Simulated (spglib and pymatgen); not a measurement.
Space group R-3m, hexagonal axes (No. 166); a = b = 5.895 Å, c = 14.132 Å, α = β = 90.00°, γ = 120.00°

```tsv
atom	site	symmetry	x	y	z
Tl	3a	-3m	0.0000	0.0000	0.0000
Tl	3b	-3m	0.0000	0.0000	0.5000
Pd	9d	.2/m	0.5000	0.5000	0.5000
S	6c	3m	0.0000	0.0000	0.2799
```

Do the factor-group analysis of the Γ-point phonons.

Point group -3m, 7 atoms in the primitive cell, 21 modes. Γ = A1g + Eg + A1u + 5A2u + 6Eu. Acoustic: A2u + Eu. IR active: 4A2u + 5Eu. Raman active: A1g + Eg. Silent: A1u. (Labels as in phonopy's character tables, standard setting.)

Structure: Materials Project mp-1077950, relaxed with DFT. By spglib and pymatgen, symprec 0.01 Å.
